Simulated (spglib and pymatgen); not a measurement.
Film: SmAsPd, P6₃mc (No. 186), a = b = 4.3351 Å, c = 7.6960 Å, α = β = 90.00°, γ = 120.00°.

Substrate: CaF2, Fm-3m (No. 225), a = b = c = 5.5160 Å, α = β = γ = 90.00°; face (111).

**Question.** Find a small coincidence cell for low-index faces of SmAsPd on CaF2 (111), and its misfit.

**Answer.** One answer among several that fit: lattice matching after Zur and McGill, cells up to 250 Å², about 3 % in length and 1 % in angle, strain as put on the film; geometry alone, chemistry at the interface ignored.

```json
[
 {"film face": "(001)", "film meshes": "7", "substrate meshes": "9", "area (Å²)": "118.6", "side 1 (Å)": "11.70", "side 2 (Å)": "11.70", "angle (°)": "60.0", "strain 1 (%)": "+2.0", "strain 2 (%)": "+2.0"},
 {"film face": "(100)", "film meshes": "none", "substrate meshes": "–", "area (Å²)": "–", "side 1 (Å)": "–", "side 2 (Å)": "–", "angle (°)": "–", "strain 1 (%)": "–", "strain 2 (%)": "–"},
 {"film face": "(110)", "film meshes": "none", "substrate meshes": "–", "area (Å²)": "–", "side 1 (Å)": "–", "side 2 (Å)": "–", "angle (°)": "–", "strain 1 (%)": "–", "strain 2 (%)": "–"},
 {"film face": "(101)", "film meshes": "5", "substrate meshes": "14", "area (Å²)": "184.5", "side 1 (Å)": "13.51", "side 2 (Å)": "14.06", "angle (°)": "76.1", "strain 1 (%)": "-2.2", "strain 2 (%)": "+1.8"}
]
```

CaF2: Coordinates from mp-2741 of the Materials Project (computed, not measured).

The structure is the DFT-relaxed one (GGA, GGA+U or r2SCAN) of Materials Project entry mp-8951. By spglib and pymatgen, symprec 0.01 Å.
